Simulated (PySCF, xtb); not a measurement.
NaH, SMILES [NaH].

GFN2-xTB run with xtb at its own geometry gives an orbital gap of 3.92 eV and a dipole moment of 6.21 D.

Geometry: PBE0-D3(BJ)/def2-TZVPD.

Task: What does CAM-B3LYP/def2-TZVPD (PySCF) give? (An estimate is asked for; the answer gives what the named calculation found.)

Result: gap 5.65 eV (levels -6.48 and -0.83 eV), dipole 6.24 D.
